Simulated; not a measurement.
**One system, several functionals: Al (fcc), Σ3 (112) [1-10] symmetric tilt**

Plane waves (420 eV; r2SCAN 500 eV), PAW. Every level runs on PBE's geometry and lattice, references too; where a level's own lattice differs, its energies carry a bias. Bicrystal with two boundaries, best start by a machine-learned potential. The relaxation kept the symmetry of its start, so a lower minimum of less symmetry isn't excluded. Γ-centred 5×11×2 mesh, Fermi-Dirac smearing of 0.1 eV. No spin-orbit coupling.

| level | boundary energy (J/m²) | pressure of the bulk reference at PBE's lattice (GPa) | cost of a single point against PBEsol's (rough) |
|---|---|---|---|
| LDA | 0.32 | -3.3 | 1.0 |
| PBEsol | 0.34 | -1.6 | 1 |
| PBE | 0.32 | -0.1 | like PBEsol |
| r2SCAN | 0.40 | -3.1 | 2 |
